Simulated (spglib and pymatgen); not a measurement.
**CeTiGe in P4/nmm**

Space group P4/nmm, origin choice 1 (No. 129); a = b = 4.062 Å, c = 7.845 Å, α = β = γ = 90.00°

| atom | site | symmetry | x | y | z |
|---|---|---|---|---|---|
| Ce | 2c | 4mm | 0.0000 | 0.5000 | 0.3545 |
| Ti | 2a | -4m2 | 0.0000 | 0.0000 | 0.0000 |
| Ge | 2c | 4mm | 0.5000 | 0.0000 | 0.2309 |

Problem. Expand the sites to the full conventional cell.

Solution. 6 atoms, in fractional coordinates:

```tsv
atom	x	y	z
Ce	0.0000	0.5000	0.3545
Ce	0.5000	0.0000	0.6455
Ti	0.0000	0.0000	0.0000
Ti	0.5000	0.5000	0.0000
Ge	0.0000	0.5000	0.7691
Ge	0.5000	0.0000	0.2309
```

The structure is the DFT-relaxed one (GGA, GGA+U or r2SCAN) of Materials Project entry mp-19860. By spglib and pymatgen, symprec 0.01 Å.
